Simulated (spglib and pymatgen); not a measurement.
# Na4Sr2SiP4 in Cc

Space group Cc (No. 9); a = 9.2564 Å, b = 16.0254 Å, c = 7.2858 Å, α = 90.00°, β = 90.54°, γ = 90.00°

```tsv
atom	site	symmetry	x	y	z
Na	4a	1	0.2909	0.2361	0.8889
Na	4a	1	0.2063	0.0711	0.1917
Na	4a	1	0.2902	0.5764	0.2222
Na	4a	1	0.0065	0.1449	0.7124
Sr	4a	1	0.2097	0.2608	0.3860
Sr	4a	1	0.4948	0.0265	0.8848
Si	4a	1	0.0049	0.3325	0.0005
P	4a	1	0.4993	0.1631	0.1844
P	4a	1	0.2057	0.4029	0.1038
P	4a	1	0.2945	0.0987	0.5920
P	4a	1	0.4971	0.6979	0.0972
```

How many optical modes are there at Γ, of which symmetry, and which show in IR and Raman spectra?

Point group m, 22 atoms in the primitive cell, 66 modes. Γ = 33A' + 33A''. Acoustic: 2A' + A''. IR active: 31A' + 32A''. Raman active: 31A' + 32A''. Silent: none. (Labels as in phonopy's character tables, standard setting.)

Can this crystal be polar, piezoelectric or chiral, and how many independent tensor components has it?


- Point group = m
- Centre of inversion = no
- Chiral (Sohncke) group = no
- Spontaneous polarisation = allowed, components x, z
- Dielectric tensor = 4 independent; non-zero ε11, ε22, ε33, ε13
- Piezoelectric tensor = 10 independent; non-zero d11, d12, d13, d15, d24, d26, d31, d32, d33, d35
- Elastic tensor = 13 independent; non-zero C11, C12, C13, C15, C22, C23, C25, C33, C35, C44, C46, C55, C66

(Cartesian frame: b along y, a along x; Voigt indices.)

Structure: Materials Project mp-1221153, relaxed with DFT. Analysis: spglib and pymatgen, 0.01 Å.
